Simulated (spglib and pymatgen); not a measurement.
A powder of CeGaGe is tetragonal.

Simulated powder pattern, Mo Kα, λ = 0.71073 Å (kinematic, ideal powder, no thermal factors, no anomalous dispersion; the 18 strongest lines at most, above 1 %, up to 2θ = 45°):

```
2θ (°)  I/Imax (%)
------  ----------
12.69           30
14.65          100
16.89           55
19.21           45
21.74           28
23.09           12
25.68           34
27.30           16
29.17           23
31.12           24
31.20           12
32.27          8.3
37.83          9.7
39.09         10.0
40.38          7.8
41.93          8.6
43.81          6.6
43.91          6.6
```

Problem. What lattice and cell parameters give these lines?

Solution. Centring I, a = 4.260 Å, b = 4.260 Å, c = 14.705 Å, α = 90.00°, β = 90.00°, γ = 90.00°. Lines: 12.69° (103), 14.65° (112), 16.89° (105), 19.21° (200), 21.74° (107), 23.09° (213), 25.68° (215), 27.30° (220), 29.17° (217), 31.12° (312), 31.20° (1 1 10), 32.27° (305), 37.83° (325), 39.09° (2 0 12), 40.38° (327), 41.93° (3 1 10), 43.81° (420), 43.91° (2 2 12). The structure behind the pattern has space group I4₁md (No. 109); the lines alone need not fix it.

Structure: Materials Project mp-1025144, relaxed with DFT. (spglib and pymatgen; tolerance 0.01 Å.)
